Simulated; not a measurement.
# What CaCu3 (built on the sites of a database entry of MgAg3) distorts into

Wanted: the energy along a soft mode of CaCu3 (built on the sites of a database entry of MgAg3) and the structure at the end.

Method: DFT PBEsol, scalar-relativistic, plane waves, PAW.

The structure was built from a prototype and need not be the compound's stable phase.

### Step 1. The structure

The structure is cubic, space group Pm-3m (No. 221). The conventional cell has a = 3.975 Å, b = 3.975 Å, c = 3.975 Å, α = 90.00°, β = 90.00°, γ = 90.00°. Nearest to Ca lie 12 Cu at 2.81 Å. Nearest to Cu lie 8 Cu at 2.81 Å and 4 Ca at 2.81 Å. Farther neighbours are not listed.

### Step 2. Phonons on a q mesh

The cell comes from relaxations at this level that are not shown. Stability and thermal properties need the whole zone. Linear response on a 2×2×2 q mesh gives force constants as far as a supercell of that size would.

Contents of input.yaml:

```yaml
crystal:
  lattice:
    - [3.9752433592, 0.0, 0.0]
    - [0.0, 3.9752433592, 0.0]
    - [0.0, 0.0, 3.9752433592]
  atoms:
    - { symbol: Ca, position: [0.0, 0.0, 0.0] }
    - { symbol: Cu, position: [0.0, 0.5, 0.5] }
    - { symbol: Cu, position: [0.5, 0.0, 0.5] }
    - { symbol: Cu, position: [0.5, 0.5, 0.0] }
kpoints:
  mp_grid: { grid: [10, 10, 10] }
hamiltonian:
  xc: pbesol
scf:
  occupations: { method: methfessel_paxton, width: 0.15 }
output:
  eigenvalues: true
phonons:
  method: dfpt
  qmesh: [2, 2, 2]
  temperatures: { t_max: 1000, t_step: 50 }
  qpath:
    path:
      - [[0.0, 0.0, 0.0], [0.0, 0.5, 0.0], [0.5, 0.5, 0.0], [0.0, 0.0, 0.0], [0.5, 0.5, 0.5], [0.0, 0.5, 0.0]]
      - [[0.5, 0.5, 0.5], [0.5, 0.5, 0.0]]
    npoints: 10
```

The run is started by

```bash
> dft run input.yaml --threads 8 --pin off --max-ram 14336MiB --backend cpu --events-out ev --progress --plain --runs-dir out
```

Numbers of over 12 decimals in the logs are rounded to 6 here.

What it wrote:

```text
Engine: dft, aarch64-unknown-linux-gnu
Pseudopotentials: kind: paw
Pseudopotential: Ca, paw, valence charge 10, recommended cutoff 420 eV (normal), Ca.paw
Pseudopotential: Cu, paw, valence charge 19, recommended cutoff 420 eV (normal), Cu.paw
Functional definition: PBEsol
  exchange = pbesol_x
  correlation = pbesol_c
Crystal: 4 atoms, lattice volume = 62.819 Å³
Basis set: ecut = 420 eV, 1237 PW (Γ), exchange–correlation on 54×54×54 points (8 copies of the dense FFT grid, shifted against one another)
Bands: 41, of which v1, the nominal top of the filled ones, is band 34 counted from 1 (33 counted from 0)
Symmetry: 48 space group operations
k-points: 56 of 1000
Non-local potential: Ca, projectors of the file, l = 0: 3, l = 1: 2, l = 2: 2
Non-local potential: Cu, projectors of the file, l = 0: 3, l = 1: 2, l = 2: 3, l = 3: 1
PAW form: soft (Blöchl's): semilocal exchange-correlation on the pseudo side does not see the compensation charge
PAW frozen core: Ca, regenerated for the run's functional, and the local potential with it (the file was generated under x = pbe(κ = 0.804, μ = 0.219515), c = pbe(β = 0.066725))
PAW frozen core: Cu, regenerated for the run's functional, and the local potential with it (the file was generated under x = pbe(κ = 0.804, μ = 0.219515), c = pbe(β = 0.066725))
PAW one-centre angular grid: Ca, 110 points (default); XC on 64 Gauss nodes
PAW one-centre angular grid: Cu, 590 points (default); XC on 64 Gauss nodes
Initial density: superposition of atomic densities (neutral atoms: chi_scale 0, normalization atom), corrected by the library's trained network
Initial wavefunctions: pseudopotential atomic-orbital guess
Functional: x = pbesol(κ = 0.804, μ = 0.123457), c = pbesol(β = 0.046)
SCF iter   1: F=—  HF=-21559.201645 eV  |F-HF|=—  |Δ(HF+E_count)|=         —  Δρ=1.65e-2  dr2=9.75e-2  ethr=1.77e-3  ⟨swp⟩=8.0  Hψ=9984  notcnv=0
preconditioner: auto → Kerker (q_TF=auto, 2.758 Å⁻¹)  [metal: Δε(μ)=0.055 eV  Ē_g=9.447 eV  σ=0.150 eV  W_gap=0.31  n_scr=26 (ndim 8)  ℏωp=30.0 eV  f_vac=0.000  D(μ)=1.74/eV (n_scr^D=18)]
SCF iter   2: F=—  HF=-21559.181053 eV  |F-HF|=—  |Δ(HF+E_count)|=   2.06e-2  S|Δr|=    0.00e0  Δρ=3.37e-3  dr2=5.39e-3  ethr=1.46e-4  ⟨swp⟩=2.0  Hψ=3730  notcnv=0  defer=5
SCF iter   3: F=—  HF=-21559.179951 eV  |F-HF|=—  |Δ(HF+E_count)|=   1.10e-3  S|Δr|=    0.00e0  Δρ=1.93e-3  dr2=2.02e-3  ethr=8.05e-6  ⟨swp⟩=1.4  Hψ=2248  notcnv=0  defer=5
SCF iter   4: F=—  HF=-21559.179306 eV  |F-HF|=—  |Δ(HF+E_count)|=   6.46e-4  S|Δr|=    0.00e0  Δρ=2.69e-4  dr2=2.36e-5  ethr=3.01e-6  ⟨swp⟩=2.7  Hψ=3497  notcnv=0  defer=5
SCF iter   5: F=—  HF=-21559.179356 eV  |F-HF|=—  |Δ(HF+E_count)|=   5.03e-5  S|Δr|=    0.00e0  Δρ=7.81e-5  dr2=3.13e-6  ethr=3.52e-8  ⟨swp⟩=2.0  Hψ=4087  notcnv=0  defer=5
SCF iter   6: F=—  HF=-21559.179357 eV  |F-HF|=—  |Δ(HF+E_count)|=   7.67e-7  S|Δr|=    0.00e0  Δρ=2.49e-5  dr2=3.62e-7  ethr=4.67e-9  ⟨swp⟩=2.0  Hψ=2408  notcnv=0  defer=5
SCF iter   7: F=—  HF=-21559.179357 eV  |F-HF|=—  |Δ(HF+E_count)|=   3.83e-8  S|Δr|=    0.00e0  Δρ=4.28e-6  dr2=1.08e-8  ethr=5.41e-10  ⟨swp⟩=2.2  Hψ=2670  notcnv=0  defer=5
SCF iter   8: F=—  HF=-21559.179357 eV  |F-HF|=—  |Δ(HF+E_count)|=  2.55e-11  S|Δr|=    0.00e0  Δρ=1.44e-6  dr2=9.56e-10  ethr=1.61e-11  ⟨swp⟩=2.0  Hψ=3293  notcnv=0  defer=5
SCF iter   9: F=—  HF=-21559.179357 eV  |F-HF|=—  |Δ(HF+E_count)|=  9.82e-11  S|Δr|=    0.00e0  Δρ=2.66e-7  dr2=3.94e-11  ethr=1.43e-12  ⟨swp⟩=2.0  Hψ=2885  notcnv=0  defer=5
SCF iter  10: F=-21559.179357 eV  HF=-21559.179357 eV  |F-HF|=0.00e0  |Δ(HF+E_count)|=  3.64e-12  S|Δr|=    0.00e0  Δρ=7.43e-8  dr2=5.14e-12  ethr=1.00e-12  ⟨swp⟩=8.8  Hψ=10980  notcnv=0
SCF 1 converged in 10 iterations: F = -21559.179357 eV  dr2 = 5.14e-12
  greatest PAW one-centre occupation: 1.000 electrons in one spin orbital (limit 2), on the Cu atom at site 3 (counted from 0), in its partial waves of l = 0
phonons: the bands overlap, so this run is a metal and interpolates without the dipole-dipole term. If the crystal is really an insulator or semiconductor, its LO-TO splitting is missing
NSCF: frozen V_eff on 56 k-points
NSCF: frozen V_eff on 216 k-points
DFPT response loops at q = (0, 0, 0) (fractional): preconditioner auto → Kerker (q_TF=auto, 2.758 Å⁻¹) (partly filled bands, converged f_vac=0.000); β = 1.00, the filter's whole step (`scf.mixing.beta` (0.50) is not read by the response loops under this deck's `scf.mixing.preconditioner`; to damp them name `kerker` or `kerker_dos`, under which they read `scf.mixing.beta`, and type it under 1.00, their step now; both keys bind the ground state too); Broyden in place of MSR1
NSCF: frozen V_eff on 432 k-points
DFPT response loops at q = (0, 0, -0.5) (fractional): mixed as the last ones told, above
NSCF: frozen V_eff on 432 k-points
DFPT response loops at q = (0, -0.5, -0.5) (fractional): mixed as the last ones told, above
NSCF: frozen V_eff on 432 k-points
DFPT response loops at q = (-0.5, -0.5, -0.5) (fractional): mixed as the last ones told, above
SCF converged after 10 iterations
Stability not checked: this state was not tested for a lower state beside it, because cold or Methfessel-Paxton smearing, or corrected tetrahedra, fill the levels in a way that the test cannot read (fill_not_monotonic; see scf.lower_state_search)
Free energy (F): -21559.179357 eV
Harris-Foulkes:  -21559.179357 eV  (|F-HF|=0.00e0)
Internal energy: -21559.180881 eV  (E = F + TS)
E sigma→0 (E₀):  -21559.179738 eV
Entropy (-TS):   0.001524 eV (0.381 meV/atom)
Fermi energy:    12.746592 eV
Step filling:    the computed levels leave a gap of 0.0739 eV = 0.5 smearing widths at the electron count; against every level under it full and every level over it empty, smearing changes F+E_penalty+E_count by +1.903 meV and its σ→0 estimate by +1.522 meV
--- Per-component energies (eV) ---
  E_band       = -1388.093758
  E_kinetic    = 1181.438359
  E_local      = -14715.286323  (includes V_loc(G=0)·N_el)
  E_nonlocal   = 1243.820145
  E_hartree    = 6419.496244
  E_xc         = -401.220557
  E_vxc        = -514.262571  (∫ρ·V_xc dr)
  E_paw        = -5720.977845  (= ΣΔE_a)
  E_vpaw       = -1422.796539  (= ΣTr[D̂ρ^β])
  E_aug_tail   = 0.000856  (compensation charges beyond the density's cutoff)
  E_ewald      = -9567.189161
  E_core_change = 0.737401  (= ΣΔE_core)
  E_smearing   = 0.001524  (= −TS)
  E_closure    = -0.000000  (closes the sum)
  Σ components = -21559.179357   (vs F -21559.179357, Δ=0.00e0)
--- Band table (eV; the first three rows and the last of 56) ---
  k-point 0: bands = [... 30 lower, 10.7834, 10.7834, 14.5194, 14.5194, 14.5891, 14.5891, 14.5891, 17.9049, ... 3 higher]
  k-point 1: bands = [... 30 lower, 10.7125, 10.7835, 13.3953, 14.5290, 14.6097, 14.6097, 15.4950, 17.8898, ... 3 higher]
  k-point 2: bands = [... 30 lower, 10.5283, 10.7836, 12.1653, 14.5577, 14.6275, 14.6275, 16.2214, 17.8872, ... 3 higher]
  k-point 55: bands = [... 30 lower, 10.6459, 11.7794, 13.0029, 13.0029, 13.0029, 13.0412, 13.0412, 13.0412, ... 3 higher]
--- Phonons (Γ-DFPT): 3 representative perturbations + reference (Σ response iterations 11) ---
  ASR residual: 3.710e-5 → 0.000e0 eV/Å²; symmetrization residual: 1.246e-5 eV/Å²
  ASR residual per site (eV/Å²): 2.12e-5 3.71e-5 3.71e-5 3.71e-5
  Γ frequencies (cm⁻¹): -48.86 -48.86 -48.86 0.00 0.00 0.00 140.13 140.13 140.13 250.24 250.24 250.24
--- Phonons (arbitrary-q DFPT): 4 irreducible q on the 2×2×2 mesh ---
  q = [0.0000, 0.0000, 0.0000] (star 1, of the zone-centre solve; hermiticity 3.68e-6, symmetrization 5.78e-12): -48.86 -48.86 -48.86 0.00 0.00 0.00 140.13 140.13 140.13 250.24 250.24 250.24
  q = [0.0000, 0.0000, -0.5000] (star 3, 7 solved perturbations in 1332 linear systems a pass and spin channel, the states on 216 of 1000 k-point pairs; hermiticity 2.01e-6, symmetrization 9.05e-13): -48.58 -48.58 -16.20 72.72 72.72 129.73 131.72 134.05 134.05 237.21 237.21 239.41
  q = [0.0000, -0.5000, -0.5000] (star 3, 7 solved perturbations in 1332 linear systems a pass and spin channel, the states on 216 of 1000 k-point pairs; hermiticity 6.99e-9, symmetrization 1.49e-12): -51.57 -40.74 51.08 80.25 80.25 124.58 126.95 126.95 146.16 209.42 254.25 254.25
  q = [-0.5000, -0.5000, -0.5000] (star 1, 3 solved perturbations in 468 linear systems a pass and spin channel, the states on 216 of 1000 k-point pairs; hermiticity 2.79e-6, symmetrization 1.51e-12): -61.56 -61.56 -61.56 -57.03 -57.03 45.91 145.71 145.71 145.71 257.07 257.07 257.07
  sum rule: each row above includes the acoustic sum rule's correction from the zone centre's row sums; it moved no ω² by more than (0.40 cm⁻¹)²
  mesh force constants: q→R imaginary residual 1.76e-17; ASR residual 3.710e-5 → 0.000e0 eV/Å²; symmetrization residual 2.665e-15 eV/Å²
  interpolated dispersion: 62 rows × 12 modes
  density of states and harmonic sums: on the 16×16×16 q-mesh, interpolated from the force constants of a 2×2×2 supercell (no non-analytic term)
  largest difference from the sums on the solved wave vectors: F 2.52e-1 eV, S 3.25e-4 and C_V 7.60e-5 eV/K
  zero-point energy: 0.085535 eV/cell   skipped modes (ω ≤ 0): 421, of them read as no rigid motion or as one in doubt: 418 (2.406e0 modes/cell left out, lowest -61.56 cm⁻¹)   left out of the sums: 2.01e-1 of the cell's modes: C_V's classical limit lies that fraction below 3 k_B per atom; for a crystal, a wire or a layer, F and S can be off by more, and a phonons.interpolated_qmesh denser along its periods is the remedy for the sampling
```

Run time: 5 min. Hardware: 8 threads of Arm Neoverse N1, shared host; peak memory 1.7 GiB; 37 min of CPU time.

This step gave:

```
volume per atom                                         : 15.70 Å³
gap on the k-mesh                                       : 0 eV
sum-rule residual before enforcement                    : 3.71e-5 eV/Å²
lowest frequency on the path                            : -61.56 cm⁻¹
point group                                             : m-3m
highest frequency on the path or at a solved wavevector : 257.1 cm⁻¹
highest optical mode at the zone centre (no LO-TO term) : 250.2 cm⁻¹
lowest optical zone-centre mode                         : -48.86 cm⁻¹
lowest mode on the q mesh (acoustic modes at Γ apart)   : -61.56 cm⁻¹
```

Frequencies (cm⁻¹) solved at each irreducible wavevector; negative means imaginary. Frequencies by wavevector, by row:

```
q in reciprocal lattice units  star  mode 1  mode 2  mode 3  mode 4  mode 10  mode 11  mode 12
                        0 0 0     1   -48.9   -48.9   -48.9       0    250.2    250.2    250.2
                     0 0 -0.5     3   -48.6   -48.6   -16.2    72.7    237.2    237.2    239.4
                  0 -0.5 -0.5     3   -51.6   -40.7    51.1    80.2    209.4    254.2    254.2
               -0.5 -0.5 -0.5     1   -61.6   -61.6   -61.6     -57    257.1    257.1    257.1
```

Interpolated from a 2×2×2 q mesh, rough between the solved points. Phonon branches along the path, in cm⁻¹:

| point | branch 1 | branch 2 | branch 3 | branch 4 | branch 9 | branch 10 | branch 11 | branch 12 |
| --- | --- | --- | --- | --- | --- | --- | --- | --- |
| Γ | -49 | -49 | -49 | 0 | 140 | 250 | 250 | 250 |
| halfway | -47 | -47 | -33 | 49 | 137 | 244 | 244 | 246 |
| X | -49 | -49 | -16 | 73 | 134 | 237 | 237 | 239 |
| halfway | -50 | -45 | 34 | 79 | 138 | 226 | 246 | 248 |
| M | -52 | -41 | 51 | 80 | 146 | 209 | 254 | 254 |
| halfway | -48 | -47 | 8 | 60 | 138 | 236 | 236 | 254 |
| Γ | -49 | -49 | -49 | 0 | 140 | 250 | 250 | 250 |
| halfway | -48 | -48 | 27 | 46 | 139 | 223 | 252 | 252 |
| R | -62 | -62 | -62 | -57 | 146 | 257 | 257 | 257 |
| halfway | -49 | -49 | 25 | 39 | 140 | 234 | 250 | 252 |
| X | -49 | -49 | -16 | 73 | 134 | 237 | 237 | 239 |
| jump to R | -62 | -62 | -62 | -57 | 146 | 257 | 257 | 257 |
| halfway | -53 | -50 | 23 | 23 | 146 | 239 | 256 | 256 |
| M | -52 | -41 | 51 | 80 | 146 | 209 | 254 | 254 |

Symmetry leaves 4 wavevectors to solve. The lowest mode among them, the acoustic zeros apart, lies at q = (-0.5, -0.5, -0.5) and is imaginary, 61.6i cm⁻¹, so the energy falls along it.

### Step 3. The mode frozen in, largest atomic shift 0 Å

The mode followed lies at q = (-0.5, -0.5, -0.5) with frequency 57.0i cm⁻¹ and is 2-fold degenerate, one of the unstable modes though not the softest. At small amplitude the distorted cell has space group no. 140 by a symmetry search on the positions. The undistorted cell that holds it gives the zero of energy on the same k mesh.

System of this step: CaCu3 (built on the sites of a database entry of MgAg3). Symmetry: Pm-3m, No. 221, cubic system. Conventional cell: a = 3.975 Å, b = 3.975 Å, c = 3.975 Å, α = 90.00°, β = 90.00°, γ = 90.00°. Ca has 12 Cu at 2.81 Å nearest. Nearest to Cu lie 8 Cu at 2.81 Å and 4 Ca at 2.81 Å. Farther neighbours are not listed.

Contents of input.yaml:

```yaml
crystal:
  lattice:
    - [3.9752433592, 3.9752433592, 0.0]
    - [3.9752433592, 0.0, 3.9752433592]
    - [3.9752433592, 0.0, -3.9752433592]
  atoms:
    - { symbol: Ca, position: [0.0, 0.0, 0.0] }
    - { symbol: Ca, position: [0.0, 0.5, 0.5] }
    - { symbol: Cu, position: [0.5, 0.0, 0.5] }
    - { symbol: Cu, position: [0.5, 0.5, 0.0] }
    - { symbol: Cu, position: [0.0, 0.5, 0.0] }
    - { symbol: Cu, position: [0.0, 0.0, 0.5] }
    - { symbol: Cu, position: [0.5, 0.0, 0.0] }
    - { symbol: Cu, position: [0.5, 0.5, 0.5] }
kpoints:
  mp_grid: { grid: [8, 8, 8] }
hamiltonian:
  xc: pbesol
scf:
  occupations: { method: methfessel_paxton, width: 0.15 }
output:
  forces: true
  stress: true
  eigenvalues: true
```

What it wrote:

```text
[...]
Crystal: 8 atoms, lattice volume = 125.638 Å³
Basis set: ecut = 420 eV, 2445 PW (Γ), exchange–correlation on 80×80×80 points (8 copies of the dense FFT grid, shifted against one another)
Bands: 81, of which v1, the nominal top of the filled ones, is band 67 counted from 1 (66 counted from 0)
Symmetry: 96 space group operations
[...]
k-points: 29 of 512
[...]
k-point 0: bands = [... 63 lower, 11.7801, 13.0020, 13.0020, 13.0020, 13.0409, 13.0409, 13.0409, 14.5186, ... 10 higher]
  k-point 1: bands = [... 63 lower, 11.1893, 12.6470, 12.7578, 12.7578, 13.4106, 13.4106, 13.7968, 13.7968, ... 10 higher]
  k-point 2: bands = [... 63 lower, 10.7268, 12.4053, 12.6233, 12.6233, 13.2247, 13.2247, 13.5922, 13.8944, ... 10 higher]
  k-point 28: bands = [... 63 lower, 10.5479, 10.6061, 10.6061, 12.9702, 12.9702, 13.8102, 13.8102, 14.9685, ... 10 higher]
[key lines of the parts left out:]
SCF converged after 7 iterations
Free energy (F): -43118.351784 eV
Fermi energy:    12.742125 eV
P = ⅓ Tr σ = -0.0111 GPa (-0.111 kbar)
```

Run time: 4.3 s. Hardware: 8 threads; peak memory 0.82 GiB; 31 s of CPU time.

Numbers from this step:

- pressure: -0.01112 GPa
- energy from the undistorted cell: 0 meV/atom

The run ends at a pressure of -0.01 GPa.

### Step 4. The mode frozen in, largest atomic shift 0.6 Å

The atoms are moved along the unstable eigenvector, the largest shift by 0.6 Å, with the cell fixed.

input.yaml, the sections that differ from step 3:

```yaml
crystal:
  lattice:
    - [3.9752433592, 3.9752433592, 0.0]
    - [3.9752433592, 0.0, 3.9752433592]
    - [3.9752433592, 0.0, -3.9752433592]
  atoms:
    - { symbol: Ca, position: [0.0, 0.0, 0.0] }
    - { symbol: Ca, position: [0.0, 0.5, 0.5] }
    - { symbol: Cu, position: [0.5, -0.0754670778, 0.4245329222] }
    - { symbol: Cu, position: [0.5, 0.5754670778, 0.0754670778] }
    - { symbol: Cu, position: [0.1509341557, 0.4245329222, -0.0754670778] }
    - { symbol: Cu, position: [-0.1509341557, 0.0754670778, 0.5754670778] }
    - { symbol: Cu, position: [0.5, 0.0, 0.0] }
    - { symbol: Cu, position: [0.5, 0.5, 0.5] }
# kpoints, hamiltonian, scf, output: as in step 3
```

What it wrote:

```text
[...]
Crystal: 8 atoms, lattice volume = 125.638 Å³
Basis set: ecut = 420 eV, 2445 PW (Γ), exchange–correlation on 80×80×80 points (8 copies of the dense FFT grid, shifted against one another)
Bands: 81, of which v1, the nominal top of the filled ones, is band 67 counted from 1 (66 counted from 0)
Symmetry: 16 space group operations
[...]
k-points: 59 of 512
[...]
k-point 0: bands = [... 63 lower, 11.0852, 12.3662, 12.6861, 12.6861, 13.4367, 13.4367, 13.9241, 14.3018, ... 10 higher]
  k-point 1: bands = [... 63 lower, 10.8016, 12.4196, 12.5695, 12.7424, 13.6131, 13.6874, 13.8312, 13.9583, ... 10 higher]
  k-point 2: bands = [... 63 lower, 10.7375, 12.3915, 12.4045, 12.5385, 13.2412, 13.4884, 13.9393, 14.0964, ... 10 higher]
  k-point 58: bands = [... 63 lower, 10.6417, 10.8394, 10.8394, 12.7289, 12.7289, 13.9575, 13.9575, 14.9158, ... 10 higher]
[key lines of the parts left out:]
SCF converged after 8 iterations
Free energy (F): -43118.757582 eV
Fermi energy:    12.723485 eV
P = ⅓ Tr σ = 2.2148 GPa (22.148 kbar)
```

Wall time 9.2 s (8 threads); peak memory 0.97 GiB.

This step gave:

```yaml
pressure: 2.215 GPa
energy_from_the_undistorted_cell: -51.01 meV/atom
```

The energy, extrapolated to zero smearing, is -51.01 meV/atom against the undistorted cell.

The run ends at a pressure of 2.21 GPa, with forces up to 0.21 eV/Å.

### Step 5. Energy along the mode, all amplitudes (two of the runs are shown above)

An imaginary frequency means negative curvature, so the energy should fall and then rise again as anharmonic terms take over.

This step gave:

| Item | Value |
| --- | --- |
| depth at the lowest point sampled | 51.01 meV/atom |
| largest atomic shift at that point | 0.6 Å |

The energy from the parent by largest atomic shift:

```csv
largest atomic shift (Å),energy from the parent (meV/atom)
0.000,0
0.040,-0.309
0.080,-1.22
0.140,-3.66
0.220,-8.65
0.320,-17.3
0.450,-32.1
0.600,-51.0
```

Displacement at unit largest shift by atom:

```csv
atom,x (Å),y (Å),z (Å),size
Ca1,0.00,0.00,0.00,0.00
Ca2,0.00,0.00,0.00,0.00
Cu3,-1.00,0.00,0.00,1.00
Cu4,1.00,0.00,0.00,1.00
Cu5,0.00,1.00,0.00,1.00
Cu6,0.00,-1.00,0.00,1.00
Cu7,0.00,0.00,0.00,0.00
Cu8,0.00,0.00,0.00,0.00
```

The lowest of the steps tried is the last one, at 0.6 Å, 51.0 meV/atom below the parent; the bottom of the well need not coincide with a step.

(Continued in part 2 of 2.)

[Logs are printed without paths, hosts, clocks, repeated set-up lines and the standing remarks that a program may print on its own settings, such as how far it seeks lower states.]

[Hosts, paths, dates, database ids (printed as entryN), source tags and the programs' standing remarks are cut or masked in the printed files.]
